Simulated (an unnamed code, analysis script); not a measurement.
Entries from a set of simulations; values are calculated unless marked as measured.

### CrB2: how near to magnetism

The structure is hexagonal, space group P6/mmm (No. 191). Conventional cell: a = 2.970 Å, b = 2.970 Å, c = 3.070 Å, α = 90.00°, β = 90.00°, γ = 120.00°. Nearest to Cr lie 12 B at 2.30 Å. B has 3 B at 1.71 Å and 6 Cr at 2.30 Å nearest. Farther neighbours are not listed.

```
Cr B
1.0
     2.97000    0.00000    0.00000
    -1.48500    2.57210    0.00000
     0.00000    0.00000    3.07000
Cr B
1 2
Direct
  0.00000 0.00000 0.00000
  0.33333 0.66667 0.50000
  0.66667 0.33333 0.50000
```

```
method                                             : PBE, PAW set soft_2; collinear runs at fixed total moment and in a field on the spins (and 4 further levels or steps)
program                                            : the unnamed code and analysis script 1
settings of one run                                : cutoff 420 eV, 15×15×13 k-mesh, Fermi-Dirac occupations, smearing width 0.05 eV
state of the free run                              : ferromagnetic
net moment of the free run                         : 1.19 μB
energy of the free run from the state without spin : -76.4 meV a cell
lowest of the fixed moments tried                  : M = 1.205 μB, -76.4 meV
dM/dB between 0 and 300 T                          : 0.479 μB a cell per 1000 T
```

At this level the system is magnetic: the free run keeps 1.13 μB on the largest site. No other order was typed. Among the fixed moments, E(M) falls 76.4 meV below the state without spin and is lowest near 1.205 μB on this grid.

Wall times in the study that this comes from, which may hold more runs than are used here (unnamed code, CrB2, 3 atoms, cutoff 420 eV), on shared hosts:

| run | level | k-mesh | hardware | runs | wall time |
| --- | --- | --- | --- | --- | --- |
| SCF (altered settings) | PBE, spin-polarised | 15×15×13 | 2 threads of Arm Neoverse V2 | 2 | 3.6 to 4.6 s each |
| SCF | PBE, spin-polarised | 14×14×12 | 1 thread of Arm Neoverse V2 | 1 | 11 s |
| SCF, from a saved state | PBE, spin-polarised | 15×15×13 | 2 threads of Arm Neoverse V2 | 1 | 3.9 s |
| SCF | PBE | 15×15×13 | 1 thread of Arm Neoverse V2 | 2 | 2.2 s each |
| SCF | PBE, spin-polarised | 15×15×13 | 1 thread of Arm Neoverse V2 | 13 | 8.5 to 11 s each |

Each time is that of one step. Some steps read the files of earlier runs, which need not all be listed here.

[Logs and program files are shortened in this print: banners, set-up blocks, solver, clock and traceback lines can be left out without a mark of their own.]

[Logs are printed without paths, hosts, clocks, repeated set-up lines and the standing remarks that a program may print on its own settings, such as how far it seeks lower states.]

[Hosts, paths, dates, database ids (printed as entryN), source tags and the programs' standing remarks are cut or masked in the printed files.]
